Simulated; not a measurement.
# S on Cu(100): change of the work function

Wanted: Δφ(θ) for S/Cu(100), starting from the hollow site.

Method: plane-wave DFT, PBE, built-in PAW (set soft_1); PAW set soft_1.

## (1) Starting point

The cell holds 4 atoms: 4 Cu. Its edges and angles: a = 2.553 Å, b = 2.553 Å, c = 23.415 Å, α = 90.0°, β = 90.0°, γ = 90.0°. Vacuum lies along c.

## (2) The clean slab

The bare slab comes first, as the zero from which every change is counted. The two lowest layers are held at bulk places and the upper ones relax. The dipole correction removes the false field that a one-sided slab makes across the periodic vacuum, so each face gets a flat vacuum level of its own.

input.yaml

```yaml
crystal:
  lattice:
    - [2.5526554801, 0.0, 0.0]
    - [0.0, 2.5526554801, 0.0]
    - [0.0, 0.0, 23.415]
  atoms:
    - { symbol: Cu, position: [0.5, 0.5, 0.3843689942] }
    - { symbol: Cu, position: [0.0, 0.0, 0.4614563314] }
    - { symbol: Cu, position: [0.5, 0.5, 0.5385436686] }
    - { symbol: Cu, position: [0.0, 0.0, 0.6156310058] }
kpoints:
  mp_grid: { grid: [12, 12, 1] }
hamiltonian:
  xc: pbe
  pseudopotentials: { kind: paw, paw: { folder: soft_1 } }
scf:
  occupations: { method: fermi_dirac, width: 0.1 }
  convergence: { dr2_threshold: 1.0e-08 }
efield:
  axis: 3
  dipole_correction: true
  ramp_position: 0.97
  ramp_width: 0.06
relax:
  f_tol: 0.02
  max_steps: 60
  constraints: [{ sites: [0, 1] }]
output:
  write_potential: true
  write_density: true
  volumetric_format: npy
```

Command:

```console
> dft run input.yaml --threads 4 --pin off --max-ram 16384MiB --backend cpu --events-out ev --progress --plain --runs-dir out
```

Numbers of over 12 decimals in the logs are rounded to 6 here.

The program printed:

```text
Engine: dft, aarch64-unknown-linux-gnu
Pseudopotentials: kind: paw
Pseudopotential: Cu, paw, valence charge 19, recommended cutoff 420 eV (normal), soft_1/Cu.paw
Functional definition: PBE
  parameter kappa = 0.804
  parameter beta = 0.066725
  exchange = pbe_x(kappa = kappa, mu = beta*pi^2/3)
  correlation = pbe_c(beta = beta)
Crystal: 4 atoms, lattice volume = 152.573 Å³
Basis set: ecut = 420 eV, 3011 PW (Γ), exchange–correlation on 36×36×320 points (8 copies of the dense FFT grid, shifted against one another)
Bands: 46, of which v1, the nominal top of the filled ones, is band 38 counted from 1 (37 counted from 0)
Symmetry: 8 space group operations
k-points: 28 of 144
Non-local potential: Cu, projectors of the file, l = 0: 3, l = 1: 2, l = 2: 3, l = 3: 1
PAW form: soft (Blöchl's): semilocal exchange-correlation on the pseudo side does not see the compensation charge
PAW one-centre angular grid: Cu, 590 points (default); XC on 64 Gauss nodes
Initial density: superposition of atomic densities (neutral atoms: chi_scale 0, normalization atom)
Initial wavefunctions: pseudopotential atomic-orbital guess
Functional: x = pbe(κ = 0.804, μ = 0.219515), c = pbe(β = 0.066725)
SCF iter   1: F=—  HF=-26502.655988 eV  |F-HF|=—  |Δ(HF+E_count)|=         —  Δρ=1.36e-1  dr2=1.72e1  ethr=3.10e-3  p=0.000 e·Å  D=3.49e-14 V/Å  ΔV_dip=-0.00 eV  dr2_dipole=1.23e-8  V_vac-E_F(+/−)=4.38/4.38 eV  ⟨swp⟩=9.2  Hψ=5815  notcnv=0  defer=3
efield: sawtooth ramp at fractional position 0.9700 (set: `efield.ramp_position`, or a place that a band, a saddle search or an elastic batch's reference lends), width 0.0600; the density the first Hamiltonian is built on has a dipole p = 0.000 e·Å; the dipole correction subtracts the counter field D = 3.49e-14 V/Å, which shifts the + side's vacuum level by -0.00 eV against the − side's; the planar-averaged density in the ramp window peaks in size at 5.3e-5 e/Å³
preconditioner: auto → LDOS  [metal: Δε(μ)=0.125 eV  Ē_g=7.435 eV  σ=0.100 eV  W_gap=0.30  n_scr=18 (ndim 8)  ℏωp=19.9 eV  f_vac=0.638  D(μ)=1.90/eV (n_scr^D=10)  β→1.0]
SCF iter   2: F=—  HF=-26519.793707 eV  |F-HF|=—  |Δ(HF+E_count)|=    1.71e1  Δρ=2.68e-1  dr2=6.20e1  ethr=3.10e-3  p=-0.002 e·Å  D=-2.24e-3 V/Å  ΔV_dip=0.05 eV  dr2_dipole=1.54e-2  V_vac-E_F(+/−)=2.99/2.94 eV  ⟨swp⟩=4.0  Hψ=4309  notcnv=0  defer=42  recentre
SCF iter   3: F=—  HF=-26499.769999 eV  |F-HF|=—  |Δ(HF+E_count)|=    2.00e1  Δρ=3.74e-2  dr2=1.38e0  ethr=3.10e-3  p=0.000 e·Å  D=5.73e-7 V/Å  ΔV_dip=-0.00 eV  dr2_dipole=1.67e-3  V_vac-E_F(+/−)=4.53/4.53 eV  ⟨swp⟩=4.0  Hψ=3609  notcnv=0  defer=54
SCF iter   4: F=—  HF=-26499.553155 eV  |F-HF|=—  |Δ(HF+E_count)|=   2.17e-1  Δρ=1.44e-2  dr2=1.80e-1  ethr=1.82e-3  p=-0.001 e·Å  D=-1.73e-3 V/Å  ΔV_dip=0.04 eV  dr2_dipole=2.29e-4  V_vac-E_F(+/−)=4.52/4.48 eV  ⟨swp⟩=2.2  Hψ=2276  notcnv=0  defer=50
SCF iter   5: F=—  HF=-26499.521482 eV  |F-HF|=—  |Δ(HF+E_count)|=   3.17e-2  Δρ=3.79e-3  dr2=1.22e-2  ethr=2.37e-4  p=0.000 e·Å  D=4.68e-4 V/Å  ΔV_dip=-0.01 eV  dr2_dipole=2.26e-5  V_vac-E_F(+/−)=4.57/4.58 eV  ⟨swp⟩=2.0  Hψ=2194  notcnv=0  defer=52
SCF iter   6: F=—  HF=-26499.526644 eV  |F-HF|=—  |Δ(HF+E_count)|=   5.16e-3  Δρ=1.18e-3  dr2=1.58e-3  ethr=1.60e-5  p=0.000 e·Å  D=4.57e-5 V/Å  ΔV_dip=-0.00 eV  dr2_dipole=1.95e-5  V_vac-E_F(+/−)=4.58/4.59 eV  ⟨swp⟩=2.0  Hψ=1988  notcnv=0  defer=52
SCF iter   7: F=—  HF=-26499.527857 eV  |F-HF|=—  |Δ(HF+E_count)|=   1.21e-3  Δρ=9.00e-4  dr2=7.17e-4  ethr=2.08e-6  p=0.000 e·Å  D=2.81e-4 V/Å  ΔV_dip=-0.01 eV  dr2_dipole=1.76e-7  V_vac-E_F(+/−)=4.59/4.59 eV  ⟨swp⟩=2.1  Hψ=1924  notcnv=0  defer=52
SCF iter   8: F=—  HF=-26499.527826 eV  |F-HF|=—  |Δ(HF+E_count)|=   3.15e-5  Δρ=1.84e-4  dr2=4.47e-5  ethr=9.44e-7  p=0.000 e·Å  D=5.86e-5 V/Å  ΔV_dip=-0.00 eV  dr2_dipole=3.58e-6  V_vac-E_F(+/−)=4.59/4.59 eV  ⟨swp⟩=2.0  Hψ=1890  notcnv=0  defer=52
SCF iter   9: F=—  HF=-26499.527858 eV  |F-HF|=—  |Δ(HF+E_count)|=   3.20e-5  Δρ=1.26e-4  dr2=1.78e-5  ethr=5.88e-8  p=0.000 e·Å  D=5.68e-5 V/Å  ΔV_dip=-0.00 eV  dr2_dipole=1.96e-8  V_vac-E_F(+/−)=4.59/4.59 eV  ⟨swp⟩=2.9  Hψ=2186  notcnv=0  defer=52
SCF iter  10: F=—  HF=-26499.527864 eV  |F-HF|=—  |Δ(HF+E_count)|=   6.56e-6  Δρ=4.52e-5  dr2=2.67e-6  ethr=2.34e-8  p=0.000 e·Å  D=3.73e-6 V/Å  ΔV_dip=-0.00 eV  dr2_dipole=1.91e-7  V_vac-E_F(+/−)=4.59/4.59 eV  ⟨swp⟩=2.2  Hψ=1723  notcnv=0  defer=52
SCF iter  11: F=—  HF=-26499.527866 eV  |F-HF|=—  |Δ(HF+E_count)|=   1.90e-6  Δρ=2.95e-5  dr2=9.52e-7  ethr=3.51e-9  p=0.000 e·Å  D=5.19e-6 V/Å  ΔV_dip=-0.00 eV  dr2_dipole=1.13e-9  V_vac-E_F(+/−)=4.59/4.59 eV  ⟨swp⟩=2.0  Hψ=1816  notcnv=0  defer=52
SCF iter  12: F=—  HF=-26499.527866 eV  |F-HF|=—  |Δ(HF+E_count)|=   4.01e-7  Δρ=1.28e-5  dr2=1.47e-7  ethr=1.25e-9  p=0.000 e·Å  D=1.16e-6 V/Å  ΔV_dip=-0.00 eV  dr2_dipole=8.01e-11  V_vac-E_F(+/−)=4.59/4.59 eV  ⟨swp⟩=2.1  Hψ=1640  notcnv=0  defer=52
SCF iter  13: F=—  HF=-26499.527866 eV  |F-HF|=—  |Δ(HF+E_count)|=   2.41e-8  Δρ=1.35e-5  dr2=1.54e-7  ethr=1.93e-10  p=-0.000 e·Å  D=-5.51e-7 V/Å  ΔV_dip=0.00 eV  dr2_dipole=2.18e-10  V_vac-E_F(+/−)=4.59/4.59 eV  ⟨swp⟩=2.4  Hψ=2317  notcnv=0  defer=52
SCF iter  14: F=—  HF=-26499.527866 eV  |F-HF|=—  |Δ(HF+E_count)|=   1.88e-8  Δρ=4.62e-6  dr2=1.83e-8  ethr=1.93e-10  p=-0.000 e·Å  D=-1.63e-7 V/Å  ΔV_dip=0.00 eV  dr2_dipole=1.25e-10  V_vac-E_F(+/−)=4.59/4.59 eV  ⟨swp⟩=2.2  Hψ=1701  notcnv=0  defer=52
SCF iter  15: F=-26499.527866 eV  HF=-26499.527866 eV  |F-HF|=6.50e-9  |Δ(HF+E_count)|=   1.69e-8  Δρ=1.37e-6  dr2=1.66e-9  ethr=1.32e-11  p=0.000 e·Å  D=1.73e-7 V/Å  ΔV_dip=-0.00 eV  dr2_dipole=6.11e-12  V_vac-E_F(+/−)=4.59/4.59 eV  ⟨swp⟩=8.9  Hψ=7879  notcnv=0
SCF 1 converged in 15 iterations: F = -26499.527866 eV  dr2 = 1.66e-9
  greatest PAW one-centre occupation: 1.000 electrons in one spin orbital (limit 2), on the Cu atom at site 3 (counted from 0), in its partial waves of l = 0
relax step   1: F+E_penalty+E_count = -26499.52786641 eV  Δ(F+E_penalty+E_count) = +0.000e0 eV  max|allowed force component| = 2.186e-1 eV/Å  Δτ_max = 0.0000 Å  (15 SCF iters, accepted)
Initial density: handed on by an earlier stage of this run
Initial wavefunctions: those handed on with the density
iter 1 solved again at ethr=4.20e-7 eV; its pass at ethr=3.10e-3 eV (dr2=3.19e-4 eV) is discarded
SCF iter   1: F=—  HF=-26499.529910 eV  |F-HF|=—  |Δ(HF+E_count)|=         —  Δρ=6.87e-4  dr2=3.23e-4  ethr=4.20e-7  p=0.000 e·Å  D=1.01e-6 V/Å  ΔV_dip=-0.00 eV  dr2_dipole=2.23e-7  V_vac-E_F(+/−)=4.58/4.58 eV  ⟨swp⟩=2.6  Hψ=4209  notcnv=0  defer=52
[...]
SCF iter   5: F=—  HF=-26499.529804 eV  |F-HF|=—  |Δ(HF+E_count)|=   9.40e-7  Δρ=3.09e-5  dr2=8.64e-7  ethr=1.38e-8  p=0.000 e·Å  D=1.66e-4 V/Å  ΔV_dip=-0.00 eV  dr2_dipole=1.46e-9  V_vac-E_F(+/−)=4.58/4.58 eV  ⟨swp⟩=2.1  Hψ=1767  notcnv=0  defer=52
SCF iter   6: F=—  HF=-26499.529798 eV  |F-HF|=—  |Δ(HF+E_count)|=   5.16e-6  Δρ=1.68e-5  dr2=2.46e-7  ethr=1.14e-9  p=0.000 e·Å  D=1.69e-4 V/Å  ΔV_dip=-0.00 eV  dr2_dipole=1.28e-9  V_vac-E_F(+/−)=4.58/4.58 eV  ⟨swp⟩=2.1  Hψ=1873  notcnv=0  defer=52
SCF iter   7: F=—  HF=-26499.529798 eV  |F-HF|=—  |Δ(HF+E_count)|=   1.91e-8  Δρ=3.73e-6  dr2=1.34e-8  ethr=3.24e-10  p=0.000 e·Å  D=1.74e-4 V/Å  ΔV_dip=-0.00 eV  dr2_dipole=3.42e-11  V_vac-E_F(+/−)=4.58/4.58 eV  ⟨swp⟩=2.0  Hψ=1806  notcnv=0  defer=52
SCF iter   8: F=-26499.529798 eV  HF=-26499.529798 eV  |F-HF|=8.19e-10  |Δ(HF+E_count)|=   1.83e-8  Δρ=1.17e-6  dr2=1.69e-9  ethr=1.32e-11  p=0.000 e·Å  D=1.76e-4 V/Å  ΔV_dip=-0.00 eV  dr2_dipole=3.19e-11  V_vac-E_F(+/−)=4.58/4.58 eV  ⟨swp⟩=9.0  Hψ=7903  notcnv=0
SCF 2 converged in 8 iterations: F = -26499.529798 eV  dr2 = 1.69e-9
  greatest PAW one-centre occupation: 1.000 electrons in one spin orbital (limit 2), on the Cu atom at site 0 (counted from 0), in its partial waves of l = 0
relax step   2: F+E_penalty+E_count = -26499.52979842 eV  Δ(F+E_penalty+E_count) = -1.932e-3 eV  max|allowed force component| = 1.402e-1 eV/Å  Δτ_max = 0.0113 Å  (8 SCF iters, accepted)
SCF iter   1: F=—  HF=-26499.531495 eV  |F-HF|=—  |Δ(HF+E_count)|=         —  Δρ=1.14e-3  dr2=8.61e-4  ethr=1.19e-5  p=0.000 e·Å  D=1.77e-4 V/Å  ΔV_dip=-0.00 eV  dr2_dipole=2.07e-7  V_vac-E_F(+/−)=4.58/4.58 eV  ⟨swp⟩=3.3  Hψ=3656  notcnv=0  defer=52
efield: sawtooth ramp at fractional position 0.9700 (set: `efield.ramp_position`, or a place that a band, a saddle search or an elastic batch's reference lends), width 0.0600; the density the first Hamiltonian is built on has a dipole p = 0.000 e·Å; the dipole correction subtracts the counter field D = 1.77e-4 V/Å, which shifts the + side's vacuum level by -0.00 eV against the − side's; the planar-averaged density in the ramp window peaks in size at 4.9e-5 e/Å³
preconditioner: auto → LDOS  [metal: Δε(μ)=0.090 eV  Ē_g=8.130 eV  σ=0.100 eV  W_gap=0.22  n_scr=18 (ndim 8)  ℏωp=19.9 eV  f_vac=0.638  D(μ)=1.29/eV (n_scr^D=8)  β→1.0]
SCF iter   2: F=—  HF=-26499.531170 eV  |F-HF|=—  |Δ(HF+E_count)|=   3.25e-4  Δρ=4.33e-4  dr2=3.21e-4  ethr=1.13e-6  p=0.000 e·Å  D=5.53e-4 V/Å  ΔV_dip=-0.01 eV  dr2_dipole=4.16e-5  V_vac-E_F(+/−)=4.57/4.58 eV  ⟨swp⟩=2.0  Hψ=2477  notcnv=0  defer=52
SCF iter   3: F=—  HF=-26499.531140 eV  |F-HF|=—  |Δ(HF+E_count)|=   3.02e-5  Δρ=4.09e-4  dr2=1.58e-4  ethr=4.23e-7  p=0.000 e·Å  D=5.46e-4 V/Å  ΔV_dip=-0.01 eV  dr2_dipole=1.26e-6  V_vac-E_F(+/−)=4.57/4.58 eV  ⟨swp⟩=2.0  Hψ=1850  notcnv=0  defer=52
SCF iter   4: F=—  HF=-26499.531131 eV  |F-HF|=—  |Δ(HF+E_count)|=   8.75e-6  Δρ=1.39e-4  dr2=1.73e-5  ethr=2.08e-7  p=0.000 e·Å  D=4.71e-4 V/Å  ΔV_dip=-0.01 eV  dr2_dipole=9.01e-9  V_vac-E_F(+/−)=4.57/4.58 eV  ⟨swp⟩=2.0  Hψ=1825  notcnv=0  defer=52
SCF iter   5: F=—  HF=-26499.531143 eV  |F-HF|=—  |Δ(HF+E_count)|=   1.23e-5  Δρ=4.05e-5  dr2=1.50e-6  ethr=2.27e-8  p=0.000 e·Å  D=4.96e-4 V/Å  ΔV_dip=-0.01 eV  dr2_dipole=7.76e-9  V_vac-E_F(+/−)=4.57/4.58 eV  ⟨swp⟩=2.1  Hψ=1861  notcnv=0  defer=52
SCF iter   6: F=—  HF=-26499.531148 eV  |F-HF|=—  |Δ(HF+E_count)|=   4.48e-6  Δρ=1.19e-5  dr2=1.49e-7  ethr=1.98e-9  p=0.000 e·Å  D=4.99e-4 V/Å  ΔV_dip=-0.01 eV  dr2_dipole=2.23e-11  V_vac-E_F(+/−)=4.57/4.58 eV  ⟨swp⟩=2.0  Hψ=1791  notcnv=0  defer=52
SCF iter   7: F=—  HF=-26499.531148 eV  |F-HF|=—  |Δ(HF+E_count)|=   3.48e-7  Δρ=6.09e-6  dr2=3.93e-8  ethr=1.96e-10  p=0.000 e·Å  D=5.15e-4 V/Å  ΔV_dip=-0.01 eV  dr2_dipole=5.77e-10  V_vac-E_F(+/−)=4.57/4.58 eV  ⟨swp⟩=2.1  Hψ=1940  notcnv=0  defer=52
SCF iter   8: F=—  HF=-26499.531148 eV  |F-HF|=—  |Δ(HF+E_count)|=   8.82e-8  Δρ=3.12e-6  dr2=1.15e-8  ethr=5.17e-11  p=0.000 e·Å  D=5.19e-4 V/Å  ΔV_dip=-0.01 eV  dr2_dipole=3.55e-10  V_vac-E_F(+/−)=4.57/4.58 eV  ⟨swp⟩=2.0  Hψ=1852  notcnv=0  defer=52
SCF iter   9: F=-26499.531148 eV  HF=-26499.531148 eV  |F-HF|=2.90e-9  |Δ(HF+E_count)|=   6.61e-9  Δρ=1.05e-6  dr2=1.98e-9  ethr=1.32e-11  p=0.000 e·Å  D=5.20e-4 V/Å  ΔV_dip=-0.01 eV  dr2_dipole=8.87e-11  V_vac-E_F(+/−)=4.57/4.58 eV  ⟨swp⟩=8.7  Hψ=7669  notcnv=0
SCF 3 converged in 9 iterations: F = -26499.531148 eV  dr2 = 1.98e-9
relax step   3: F+E_penalty+E_count = -26499.53114803 eV  Δ(F+E_penalty+E_count) = -1.350e-3 eV  max|allowed force component| = 2.300e-3 eV/Å  Δτ_max = 0.0190 Å  (9 SCF iters, accepted)
NSCF: frozen V_eff on 28 k-points
the band table was solved once a step of the walk had ended and its energy, with any forces and stress, was formed, with the checks that follow a solve (6743 applications of the Hamiltonian). They found nothing against the state; the energy, forces and stress were not computed again (output.eigenvalues in the input reference)
WARN: The output density's exchange-correlation potential varies sharply where the density is thin. Do not read a vacuum level from v_tot or v_xc, or from such a field of the output density. On a cell that repeats whose density bears no net charge and no dipole along the vacuum's axis use v_es (v_loc + v_h of the components); under efield.dipole_correction with no amplitude use v_es + v_field, which holds any externa [...]
SCF converged after 9 iterations
Free energy (F): -26499.531148 eV
Harris-Foulkes:  -26499.531148 eV  (|F-HF|=2.90e-9)
Internal energy: -26499.486652 eV  (E = F + TS)
E sigma→0 (E₀):  -26499.508900 eV
Entropy (-TS):   -0.044496 eV (-11.124 meV/atom)
Fermi energy:    1.948238 eV
Dipole field:    D = 0.000506 V/Å  (p = 0.000427 e·Å, saw-weighted, corrected)
Work function:   Φ+ = 4.5702 eV   Φ− = 4.5821 eV
Levels:          The Fermi level and band energies are counted from a zero that moves with the ramp; work functions are not
--- Per-component energies (eV) ---
  E_band       = -2545.893012
  E_kinetic    = 1044.662833
  E_local      = -170747.192743  (includes V_loc(G=0)·N_el)
  E_nonlocal   = 3569.629657
  E_hartree    = 83459.773643
  E_xc         = -272.686557
  E_vxc        = -351.821763  (∫ρ·V_xc dr)
  E_paw        = -7268.088527  (= ΣΔE_a)
  E_vpaw       = -2980.723596  (= ΣTr[D̂ρ^β])
  E_aug_tail   = 0.003927  (compensation charges beyond the density's cutoff)
  E_efield     = 0.000000  (sawtooth field / dipole correction)
  E_vefield    = -0.000298  (∫n·V_field dr)
  E_ewald      = 63714.411116
  E_smearing   = -0.044496  (= −TS)
  E_closure    = -0.000000  (closes the sum)
  Σ components = -26499.531148   (vs F -26499.531148, Δ=0.00e0)
--- Forces (eV/Å), atoms counted from 1 ---
  atom   1  Cu    -0.00000000     0.00000000     0.10918484
  atom   2  Cu    -0.00000000     0.00000000    -0.11125515
  atom   3  Cu    -0.00000000     0.00000000    -0.00020457
  atom   4  Cu    -0.00000000     0.00000000     0.00230020
  max |Σ_I F_I| component: 2.53e-5 eV/Å
--- Band table (eV; the first three rows and the last of 28) ---
  k-point 0: bands = [... 34 lower, 0.2720, 0.4905, 0.5199, 0.5199, 0.5204, 1.4881, 3.0688, 6.3229, ... 4 higher]
  k-point 1: bands = [... 34 lower, 0.3394, 0.3775, 0.4217, 0.4779, 0.5504, 1.7726, 3.4040, 6.4770, ... 4 higher]
  k-point 2: bands = [... 34 lower, 0.3348, 0.3587, 0.4271, 0.4877, 0.5452, 2.4066, 4.2209, 6.9372, ... 4 higher]
  k-point 27: bands = [... 34 lower, 0.8757, 0.8958, 4.4302, 4.4302, 6.6184, 6.6184, 9.3792, 9.3845, ... 4 higher]
--- Relaxed structure (3 steps of the walk, 3 accepted, 0 SCFs on fresh bases) ---
  F+E_penalty+E_count = -26499.53114803 eV   max|allowed force component| = 2.300e-3 eV/Å
  atoms:
    - { symbol: Cu, position: [0.5, 0.5, 0.384369] }
    - { symbol: Cu, position: [0.0, 0.0, 0.461456] }
    - { symbol: Cu, position: [0.5, 0.5, 0.539840] }
    - { symbol: Cu, position: [0, 0.0, 0.615659] }
```

Run time: 22 s. Hardware: 4 threads of Arm Neoverse V1, shared host; peak memory 0.5 GiB.

Step by step:

| step | energy less that of the first step (eV) | largest force component (eV/Å) |
| --- | --- | --- |
| 1 | 0.0000 | 0.2186 |
| 2 | -0.0019 | 0.1402 |
| 3 | -0.0033 | 0.0023 |

Forces are held to the 8 operations that the run works with; a distortion that breaks them can't arise in this run.

The atoms that moved most (Å):

| atom | dx | dy | dz | length |
| --- | --- | --- | --- | --- |
| Cu3 | 0.000 | 0.000 | 0.030 | 0.030 |

Final coordinates:

```xyz
4
Lattice="2.5527 0.0000 0.0000 0.0000 2.5527 0.0000 0.0000 0.0000 23.4150" Properties=species:S:1:pos:R:3
Cu    1.2763    1.2763    9.0000
Cu    0.0000    0.0000   10.8050
Cu    1.2763    1.2763   12.6404
Cu    0.0000    0.0000   14.4157
```

Numbers from this step:

| Property | Result |
| --- | --- |
| energy at zero smearing | -26499.5089 eV |
| work function, upper face | 4.570 eV |
| dipole along the normal | 4.27e-4 e·Å |

Running mean over 1.805 Å of the planar mean; the ramp of the sawtooth is left out. Table of electron's electrostatic potential energy less the Fermi level by z:

| z (Å) | electron's electrostatic potential energy less the Fermi level (eV) |
| --- | --- |
| 3 | 4.58 |
| 4 | 4.58 |
| 5 | 4.58 |
| 6 | 4.54 |
| 7 | 4.10 |
| 8 | -1.79 |
| 9 | -9.23 |
| 10 | -9.65 |
| 11 | -9.66 |
| 12 | -9.47 |
| 13 | -9.89 |
| 14 | -9.75 |
| 15 | -6.30 |
| 16 | 3.07 |
| 17 | 4.46 |
| 18 | 4.56 |
| 19 | 4.57 |
| 20 | 4.57 |

The relaxation took 3 steps and lowered the energy by 0.0033 eV; the largest force on the free atoms ends at 0.0023 eV/Å.

The work function of the upper face is 4.57 eV.

(Part 1 of 4 ends here.)

[Logs are printed without paths, hosts, clocks, repeated set-up lines and the standing remarks that a program may print on its own settings, such as how far it seeks lower states.]

[Hosts, paths, dates, database ids (printed as entryN), source tags and the programs' standing remarks are cut or masked in the printed files.]

[Maps of the electrostatic potential energy from the program leave out the sawtooth potential of an applied field or a dipole correction, so their vacuum need not be flat; planar profiles and work functions include it.]
